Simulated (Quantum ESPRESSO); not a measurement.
# A series of runs on Na₂O (Fm-3m, 3 atoms in the cell)

```
CELL_PARAMETERS angstrom
      0.00000     2.79240     2.79240
      2.79240     0.00000     2.79240
      2.79240     2.79240     0.00000
ATOMIC_POSITIONS crystal
  Na 0.25000 0.25000 0.25000
  Na 0.75000 0.75000 0.75000
  O  0.00000 0.00000 0.00000
```

Base run A: PBE, GBRV 1.5 ultrasoft (PBE) pseudopotentials (Quantum ESPRESSO), self-consistent single point.

Its settings: ecutwfc = 40 Ry; ecutrho = 200 Ry; occupations = fixed; potentials = {Na: na_pbe_v1.5.uspp.F.UPF, O: o_pbe_v1.2.uspp.F.UPF}; K_POINTS = automatic 7 7 7 0 0 0; nbnd = 20; conv_thr = 1e-11 Ry; mixing_beta = 0.5.

The starting cell comes from a database of computed structures (which also holds hypothetical and non-ambient phases and stackings), without a prior relaxation at this level. Its lattice was rescaled by a random factor within 2.5 % of one.

Run A gave: pressure (GPa) 0.56; gap on the mesh (eV) 1.915; rough core time (s) 10.

Runs:
- B: pseudopotentials: {Na: na_pbe_v1.5.uspp.F.UPF, O: o_pbe_v1.2.uspp.F.UPF} → {Na: na_lda_v1.5.uspp.F.UPF, O: o_lda_v1.2.uspp.F.UPF} [LDA (PZ)]
- C: pseudopotentials: {Na: na_pbe_v1.5.uspp.F.UPF, O: o_pbe_v1.2.uspp.F.UPF} → {Na: na_pbesol_v1.5.uspp.F.UPF, O: o_pbesol_v1.2.uspp.F.UPF} [PBEsol]
- D: input_dft: default → rpbe [RPBE]
- E: input_dft: default → revpbe [revPBE]
- F: input_dft: default → blyp [BLYP]
- G: input_dft: default → wc [Wu-Cohen GGA]
- H: input_dft: default → pw91 [PW91]
- I: input_dft: default → vdw-df2 [vdW-DF2]
- J: input_dft: default → vdw-df-cx [vdW-DF-cx]
- K: input_dft: default → rvv10 [rVV10]

Task: What does run J change against A?

Result: The pressure goes from 0.56 to 0.17 GPa and the gap on the mesh goes from 1.915 to 1.999 eV.

Task: What does run G change against A?

Result: The pressure goes from 0.56 to -0.78 GPa and the gap on the mesh goes from 1.915 to 1.860 eV.

Task: What does run H change against A?

Result: The pressure goes from 0.56 to 0.39 GPa and the gap on the mesh goes from 1.915 to 1.948 eV.

```tsv
run	pressure (GPa)	gap on the mesh (eV)	rough core time (s)
A	0.56	1.915	10
B	-4.09	1.826	9
C	-1.11	1.855	10
D	2.91	2.073	10
E	2.52	2.052	10
F	1.09	2.087	10
G	-0.78	1.860	10
H	0.39	1.948	10
I	0.81	1.980	100
J	0.17	1.999	100
K	-0.50	1.795	20
```
